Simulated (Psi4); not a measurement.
H4Si2, charge -1, doublet, at the geometry of the source list (a state made from the parent by changing its charge; the spin is typed, not shown lowest) (a gas-phase anion, which may not be bound at this level); CCSD(T)/6-31G (Psi4).

The Psi4 input:
```
memory 2 GB

molecule mol {
-1 2
  Si   -1.084400   -0.038400   -0.008700
  Si    1.084400    0.038400    0.008700
  H    -1.954700    1.124400   -0.084100
  H    -1.871200   -1.260400    0.046700
  H     1.954700   -1.124400    0.084000
  H     1.871200    1.260400   -0.046700
}

set basis 6-31g
set reference uhf
set cc_type df
set mp2_type df
set scf_type df

energy('ccsd(t)')
print_variables()
```

Output, abridged:

```
Traceback (most recent call last):
  File "psi4", line 375, in <module>
  File "<string>", line 30, in <module>
  File "site-packages/psi4/driver/driver.py", line 461, in energy
  File "site-packages/psi4/driver/task_planner.py", line 255, in task_planner
  File "site-packages/psi4/driver/driver_util.py", line 222, in negotiate_derivative_type
  File "site-packages/psi4/driver/driver_util.py", line 344, in highest_analytic_derivative_available

psi4.driver.p4util.exceptions.MissingMethodError: Method=ccsd(t) is not available for any derivative level under conditions CC_TYPE=DF, REFERENCE=UHF, FREEZE_CORE=FALSE, QC_MODULE=(auto). See https://psicode.org/psi4manual/master/introduction.html#ss-ccsd-prt-pr. Or did you mean? ccsd(at) a-ccsd(t) ccsd(t)_l bccd(t) qcisd(t)

Printing out the relevant lines from the Psithon --> Python processed input file:
    core.set_global_option("BASIS", "6-31g")
    core.set_global_option("REFERENCE", "uhf")
    core.set_global_option("CC_TYPE", "df")
    core.set_global_option("MP2_TYPE", "df")
    core.set_global_option("SCF_TYPE", "df")
--> energy('ccsd(t)')
    print_variables()

!----------------------------------------------------------------------------------!
!                                                                                  !
!  Method=ccsd(t) is not available for any derivative level under conditions       !
!     CC_TYPE=DF, REFERENCE=UHF, FREEZE_CORE=FALSE, QC_MODULE=(auto). See          !
!     https://psicode.org/psi4manual/master/introduction.html#ss-ccsd-prt-pr. Or   !
!     did you mean? ccsd(at) a-ccsd(t) ccsd(t)_l bccd(t) qcisd(t)                  !
!                                                                                  !
!----------------------------------------------------------------------------------!
```

The program refused the input.
